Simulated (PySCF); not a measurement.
Gas-phase reaction: 2 H3SiPH2 → P2 + 4 H + Si2H6

Method: PySCF energies plus ideal-gas RRHO corrections (1 bar). † marks an energy on the PBE0/def2-TZVP geometry and frequencies. MP2 freezes the core. Open shells (unrestricted): H (multiplicity 2); the rest are closed-shell singlets. MP2 isn't extrapolated to the basis-set limit.

BLYP/def2-TZVP† gives ΔH°(298 K) = 1001 kJ.

Q: What do MP2/def2-TZVPP†, ωB97M-V/def2-TZVP†, HF/def2-TZVP† give?

A: MP2/def2-TZVPP†: 969 kJ; ωB97M-V/def2-TZVP†: 1047 kJ; HF/def2-TZVP†: 852 kJ. For scale, ΔH°(298 K) is 1001 kJ at this level, 1047 kJ at ωB97M-V/def2-TZVP†, and runs from 837 to 1134 kJ over the 19 levels computed.
